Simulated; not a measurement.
C3H4O, SMILES `C=CC=O` (C–C–C–O torsion 180°) (charge 0, multiplicity 1).

Z-matrix (Å, degrees):
```
C
C 1 1.3312
H 2 1.0820 1 122.20
H 1 1.0841 2 122.34 3 0.00
H 2 1.0848 3 116.87 1 180.00
C 1 1.4702 4 116.61 2 180.00
O 6 1.2079 1 124.31 4 0.01
H 6 1.1108 7 121.00 1 -179.97
```
Charge 0, spin multiplicity 1.

Frozen-core energies in 6-31g from the program at a geometry from B3LYP-D3(BJ)/def2-TZVP; the HF reference has <S^2> = 0.00 (restricted, and unstable towards unrestricted orbitals) and the T1 diagnostic is 0.015.

```csv
level,energy (Ha)
HF,-190.67693
MP2,-191.06369
CCSD,-191.09109
CCSD(T),-191.10405
```

Question: Estimate the energies of CCSDT and CCSDT(Q), and give each level's difference from CCSDT(Q).

Answer: 
```
level     energy (Ha)  difference from CCSDT(Q) (mHa)
--------  -----------  ------------------------------
MP2        -191.06369                           42.39
CCSD       -191.09109                           14.99
CCSD(T)    -191.10405                            2.03
CCSDT      -191.10471                            1.36
CCSDT(Q)   -191.10608                            0.00
```
